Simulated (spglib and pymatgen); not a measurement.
Space group Pnma (No. 62); a = 7.4336 Å, b = 9.3509 Å, c = 6.5108 Å, α = 90.00°, β = 90.00°, γ = 90.00°

```tsv
atom	site	symmetry	x	y	z
Sm	8d	1	0.1732	0.0655	0.1719
Sm	4c	.m.	0.0448	0.2500	0.6335
Os	4c	.m.	0.3874	0.2500	0.4615
```

Question: How many optical modes are there at Γ, of which symmetry, and which show in IR and Raman spectra?

Answer: Point group mmm, 16 atoms in the primitive cell, 48 modes. Γ = 7Ag + 5B1g + 7B2g + 5B3g + 5Au + 7B1u + 5B2u + 7B3u. Acoustic: B1u + B2u + B3u. IR active: 6B1u + 4B2u + 6B3u. Raman active: 7Ag + 5B1g + 7B2g + 5B3g. Silent: 5Au. (Labels as in phonopy's character tables, standard setting.)

Coordinates from mp-1190029 of the Materials Project (computed, not measured). Analysis: spglib and pymatgen, 0.01 Å.
